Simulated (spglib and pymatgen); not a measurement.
This cell was written in a non-standard basis with a shifted origin.

```
CELL_PARAMETERS angstrom
      7.05921     0.00000     7.90277
      0.00000     0.00000     7.90277
      0.00000    -4.11570     7.90277
ATOMIC_POSITIONS crystal
  As 0.88322 0.86821 0.36173
  As 0.38322 0.62925 0.36173
  As 0.38906 0.62341 0.86173
  As 0.88906 0.86237 0.86173
  Dy 0.60506 0.71992 0.86173
  Dy 0.10506 0.33386 0.86173
  Dy 0.66722 0.77170 0.36173
  Dy 0.16722 0.15776 0.36173
  Pd 0.27989 0.41522 0.36173
  Pd 0.49239 0.20272 0.86173
  Pd 0.99239 0.07640 0.86173
  Pd 0.77989 0.28890 0.36173
```

Question: Find the space group, the conventional cell and the occupied Wyckoff positions.

Answer: Orthorhombic, point group mmm, Pearson symbol oP12; the primitive cell holds 12 atoms. Sites, in one of the equivalent choices of origin:

Space group Pnma (No. 62); a = 7.0592 Å, b = 4.1157 Å, c = 7.9028 Å, α = 90.00°, β = 90.00°, γ = 90.00°

```
atom  site  symmetry       x       y       z
----  ----  --------  ------  ------  ------
Dy      4c       .m.  0.0311  0.2500  0.1930
As      4c       .m.  0.2471  0.2500  0.8805
Pd      4c       .m.  0.1438  0.2500  0.5632
```

The structure is the DFT-relaxed one (GGA, GGA+U or r2SCAN) of Materials Project entry mp-1102068. Analysis: spglib and pymatgen, 0.01 Å.
